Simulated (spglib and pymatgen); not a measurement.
## PbF₂: one structure

PbF2: orthorhombic, a = 6.4081 Å, b = 3.8796 Å, c = 7.6638 Å, α = 90.00°, β = 90.00°, γ = 90.00°.

Question: Give the spacings of the planes (332) and (323) and the angle between them.

Answer: d(332) = 1.063 Å, d(323) = 1.252 Å, angle between normals 16.7°; both lie in the zone [5 -3 -3].

Question: Give the spacings of the planes (110) and (2 2 -1) and the angle between them.

Answer: d(110) = 3.319 Å, d(2 2 -1) = 1.622 Å, angle between normals 12.2°; both lie in the zone [-1 1 0].

Question: Give the spacings of the planes (211) and (-1 2 0) and the angle between them.

Answer: d(211) = 2.351 Å, d(-1 2 0) = 1.857 Å, angle between normals 68.4°; both lie in the zone [-2 -1 5].

Structure: Materials Project mp-2511, relaxed with DFT. (spglib and pymatgen; tolerance 0.01 Å.)
